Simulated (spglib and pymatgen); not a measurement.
```
CELL_PARAMETERS angstrom
      3.52626     0.00000     0.00000
      0.00000     3.52626     0.00000
      0.00000     0.00000     3.52626
ATOMIC_POSITIONS crystal
  Li 0.00000 0.00000 0.00000
  Pb 0.50000 0.50000 0.50000
```

**Question.** Compute the reciprocal basis b1, b2, b3 (a_i·b_j = 2π δ_ij).

**Answer.** rows in 1/Å:
```
1.7818  0.0000  0.0000
0.0000  1.7818  0.0000
0.0000  0.0000  1.7818
```

Zone volume 5.657 Å⁻³.

**Question.** How many irreducible k-points remain of a Γ-centred 6×6×6 mesh, with time reversal?

**Answer.** 20 of 216.

**Question.** Which high-symmetry points and path would a band plot use?

**Answer.** This is not unique; one that fits is the path of Hinuma et al. (seekpath, lattice type cP2): Γ–X, X–M, M–Γ, Γ–R, R–X, R–M.

| point | k1 | k2 | k3 |
|---|---|---|---|
| Γ | 0.0000 | 0.0000 | 0.0000 |
| X | 0.0000 | 0.5000 | 0.0000 |
| M | 0.5000 | 0.5000 | 0.0000 |
| R | 0.5000 | 0.5000 | 0.5000 |

Coordinates from mp-2314 of the Materials Project (computed, not measured). (spglib and pymatgen; tolerance 0.01 Å.)
